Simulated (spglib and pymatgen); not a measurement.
Space group I4/mcm (No. 140); a = b = 6.2033 Å, c = 10.8895 Å, α = β = γ = 90.00°

| atom | site | symmetry | x | y | z |
|---|---|---|---|---|---|
| Ba | 4a | 422 | 0.0000 | 0.0000 | 0.2500 |
| Pd | 4d | m.mm | 0.0000 | 0.5000 | 0.0000 |
| F | 16l | ..m | 0.3393 | 0.1607 | 0.1279 |

The cell is strained by +2 % along [100]; perpendicular directions and fractional coordinates are kept.

Task: Which space group has the crystal after this change?

Result: Orthorhombic, point group mmm (order 8, from 16), Pearson symbol oI24. (No energy is implied.) Sites in one of the equivalent settings:

Space group Ibam (No. 72); a = 6.2033 Å, b = 6.3274 Å, c = 10.8895 Å, α = β = γ = 90.00°

```json
[
 {"atom": "Ba", "site": "4a", "symmetry": "222", "x": "0.0000", "y": "0.0000", "z": "0.2500"},
 {"atom": "Pd", "site": "4d", "symmetry": "..2/m", "x": "0.0000", "y": "0.5000", "z": "0.0000"},
 {"atom": "F", "site": "16k", "symmetry": "1", "x": "0.1607", "y": "0.3393", "z": "0.1279"}
]
```

Structure: Materials Project mp-12623, relaxed with DFT. (spglib and pymatgen; tolerance 0.01 Å.)
